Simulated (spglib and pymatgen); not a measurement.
**PrMn7O12 structure problem**

This cell was written in a non-standard basis with a shifted origin.

```
CELL_PARAMETERS angstrom
      5.37202     0.00000     5.38509
      5.32900     0.00000    -5.38509
      5.35052     3.77632     0.00000
ATOMIC_POSITIONS crystal
  Mn 0.39549 0.57529 0.62658
  Mn 0.89549 0.07529 0.12658
  Mn 0.89549 0.57529 0.62658
  Mn 0.89549 0.07529 0.62658
  Mn 0.89549 0.57529 0.12658
  Mn 0.39549 0.07529 0.62658
  Mn 0.39549 0.57529 0.12658
  O  0.69519 0.20869 0.51198
  O  0.52849 0.89619 0.47618
  O  0.56679 0.37989 0.12658
  O  0.87809 0.24579 0.77698
  O  0.26249 0.25439 0.77698
  O  0.09579 0.94189 0.74118
  O  0.91289 0.90479 0.47618
  O  0.57319 0.76619 0.12658
  O  0.21779 0.38439 0.12658
  O  0.22419 0.77069 0.12658
  O  0.71039 0.55649 0.51198
  O  0.08059 0.59409 0.74118
  Pr 0.39549 0.07529 0.12658
```

Problem. Determine the space group and list the independent atoms.

Solution. Monoclinic, point group 2/m, Pearson symbol mS40; the primitive cell holds 20 atoms. Sites, in one of the equivalent choices of origin:

Space group C2/m (No. 12); a = 10.701 Å, b = 7.553 Å, c = 7.576 Å, α = 90.00°, β = 134.70°, γ = 90.00°

```
atom  site  symmetry       x       y       z
----  ----  --------  ------  ------  ------
Pr      2a       2/m  0.0000  0.0000  0.0000
Mn      2c       2/m  0.5000  0.5000  0.5000
Mn      2d       2/m  0.0000  0.5000  0.5000
Mn      2b       2/m  0.0000  0.5000  0.0000
Mn      4e        -1  0.2500  0.2500  0.0000
Mn      4f        -1  0.2500  0.2500  0.5000
O       8j         1  0.4924  0.1927  0.1663
O       4i         m  0.3287  0.5000  0.1333
O       4i         m  0.1777  0.0000  0.4868
O       8j         1  0.3078  0.1748  0.3121
```

Structure: Materials Project mp-1188985, relaxed with DFT. Analysis: spglib and pymatgen, 0.01 Å.
